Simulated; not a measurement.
C4H5ClSi, SMILES C=CC#C[SiH2]Cl. Atoms are numbered in the order given.

```xyz
11

C     -3.4562    -0.9179     1.0661
C     -2.6121    -1.4782     0.1779
C     -1.3149    -0.9881    -0.1110
C     -0.1861    -0.5841    -0.3802
Si     1.4808     0.0246    -0.7681
Cl     1.9119     1.6950     0.3841
H     -3.1770    -0.0244     1.6313
H     -4.4453    -1.3487     1.2413
H     -2.9214    -2.3758    -0.3746
H      2.4910    -1.0219    -0.4597
H      1.5601     0.4186    -2.1995
```
Charge 0, spin multiplicity 1.

Geometry: r2SCAN-D4/def2-SVP. The structure was generated by enumeration, and PubChem lists no compound with its InChIKey, so it may never have been made.

Two levels are set side by side: PBE-D3(BJ)/def2-SVP and r2SCAN-D4/def2-SVP. Each level has its own optimised geometry; the coordinates shown are those of the second. Differences are taken from unrounded values.

| quantity | r2SCAN-D4 | PBE-D3(BJ) | PBE-D3(BJ) minus r2SCAN-D4 |
|---|---|---|---|
| mean bond length (Å) | 1.414 | 1.422 | 0.008 |
| bond C1–C2 (Å) | 1.347 | 1.354 | 0.007 |
| bond C2–C3 (Å) | 1.416 | 1.419 | 0.003 |
| bond C3–C4 (Å) | 1.229 | 1.236 | 0.008 |
| bond C4–Si5 (Å) | 1.816 | 1.823 | 0.007 |
| bond Si5–Cl6 (Å) | 2.075 | 2.084 | 0.009 |
| bond C1–H7 (Å) | 1.094 | 1.101 | 0.007 |
| bond C1–H8 (Å) | 1.093 | 1.100 | 0.007 |
| bond C2–H9 (Å) | 1.098 | 1.106 | 0.007 |
| bond Si5–H10 (Å) | 1.487 | 1.499 | 0.012 |
| bond Si5–H11 (Å) | 1.487 | 1.499 | 0.012 |

Here PBE gives about what the other level gives.
